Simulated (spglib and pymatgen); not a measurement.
```
CELL_PARAMETERS angstrom
      5.23140    -3.02901     0.00000
      5.23140     3.02901     0.00000
     -1.97178     0.00000     8.13729
ATOMIC_POSITIONS crystal
  Sr 0.50857 0.78819 0.64734
  Sr 0.49143 0.21181 0.35266
  Sr 0.21181 0.49143 0.85266
  Sr 0.78819 0.50857 0.14734
  In 0.86702 0.13298 0.75000
  In 0.13298 0.86702 0.25000
  Pd 0.72986 0.00274 0.99697
  Pd 0.27014 0.99726 0.00303
  Pd 0.99726 0.27014 0.50303
  Pd 0.00274 0.72986 0.49697
```

Q: Give the reciprocal lattice vectors (with 2π) and the volume of the Brillouin zone.

A: rows in 1/Å:
```
 0.6005  -1.0372   0.1455
 0.6005   1.0372   0.1455
 0.0000   0.0000   0.7721
```

Zone volume 0.9619 Å⁻³.

Q: Reduce the Γ-centred 5×5×3 Monkhorst–Pack mesh by symmetry and time reversal: how many points are left?

A: 24 of 75.

Structure: Materials Project mp-20843, relaxed with DFT. Worked out with spglib and pymatgen to 0.01 Å.
